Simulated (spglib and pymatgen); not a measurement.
Tb(Mo₃Se₄)₂: a form to analyse

```
CELL_PARAMETERS angstrom
      4.76118     2.74887     3.97261
     -4.76118     2.74887     3.97261
      0.00000    -5.49774     3.97261
ATOMIC_POSITIONS crystal
  Tb 0.00000 0.00000 0.00000
  Mo 0.57726 0.44055 0.76585
  Mo 0.42274 0.55945 0.23415
  Mo 0.76585 0.57726 0.44055
  Mo 0.23415 0.42274 0.55945
  Mo 0.44055 0.76585 0.57726
  Mo 0.55945 0.23415 0.42274
  Se 0.76284 0.76284 0.76284
  Se 0.23716 0.23716 0.23716
  Se 0.62838 0.87826 0.24375
  Se 0.37162 0.12174 0.75625
  Se 0.24375 0.62838 0.87826
  Se 0.75625 0.37162 0.12174
  Se 0.87826 0.24375 0.62838
  Se 0.12174 0.75625 0.37162
```

Question: Convert this structure to an XYZ file.

Answer: 
```xyz
15
Lattice="4.7612 2.7489 3.9726 -4.7612 2.7489 3.9726 0.0000 -5.4977 3.9726" Properties=species:S:1:pos:R:3 pbc="T T T"
Tb     4.7612     2.7489     3.9726
Mo     0.6509    -1.4126     7.0858
Mo    -0.6509     1.4126     4.8320
Mo     0.8979     1.2700     7.0858
Mo    -0.8979    -1.2700     4.8320
Mo    -1.5488     0.1426     7.0858
Mo     1.5488    -0.1426     4.8320
Se     0.0000     0.0000     9.0914
Se     0.0000     0.0000     2.8264
Se    -1.1897     2.8015     6.9536
Se     1.1897    -2.8015     4.9642
Se    -1.8313    -2.4311     6.9536
Se     1.8313     2.4311     4.9642
Se     3.0210    -0.3704     6.9536
Se    -3.0210     0.3704     4.9642
```

Structure: Materials Project mp-1104522, relaxed with DFT. By spglib and pymatgen, symprec 0.01 Å.
